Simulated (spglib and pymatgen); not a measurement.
## LaTmO3: one structure

This cell was written in a non-standard basis with a shifted origin.

```xyz
20
Lattice="5.3453 -1.8609 -6.2362 11.8885 -0.2162 -1.1184 -3.7400 -6.6279 -7.1002" Properties=species:S:1:pos:R:3 pbc="T T T"
La     5.4069    -6.4140   -10.9661
La     8.8711    -6.1621    -8.4702
La     2.6584    -5.5767    -7.7211
La    11.6197    -6.9994   -11.7152
O     -0.0050    -5.5090    -6.9119
O     10.7690    -2.8810    -7.5195
O      2.1911    -0.8643    -1.6322
O      8.4412    -1.5159    -2.4077
O      4.2315    -2.5713    -3.6923
O     13.1732    -2.2767    -5.6390
O      7.7445    -6.7656   -11.2676
O      6.5335    -5.8106    -8.1687
O     -1.4070    -3.0068    -3.3494
O      2.3945    -6.8510   -11.4060
O      7.2491    -3.0672    -4.8167
O      4.8448    -3.6715    -6.6972
Tm     6.3363    -2.0436    -3.0500
Tm     9.0090    -2.9741    -6.1681
Tm     3.0648    -2.8660    -5.6089
Tm     0.3921    -1.9356    -2.4908
```

**Question.** Find the space group, the conventional cell and the occupied Wyckoff positions.

**Answer.** Orthorhombic, point group mmm, Pearson symbol oP20; the primitive cell holds 20 atoms. Sites, in one of the equivalent choices of origin:

Space group Pnma (No. 62); a = 6.0514 Å, b = 8.4681 Å, c = 5.8571 Å, α = β = γ = 90.00°

| atom | site | symmetry | x | y | z |
|---|---|---|---|---|---|
| La | 4c | .m. | 0.0479 | 0.2500 | 0.9851 |
| Tm | 4b | -1 | 0.0000 | 0.0000 | 0.5000 |
| O | 8d | 1 | 0.1952 | 0.5663 | 0.1935 |
| O | 4c | .m. | 0.4455 | 0.2500 | 0.1244 |

Coordinates from mp-13374 of the Materials Project (computed, not measured). (spglib and pymatgen; tolerance 0.01 Å.)
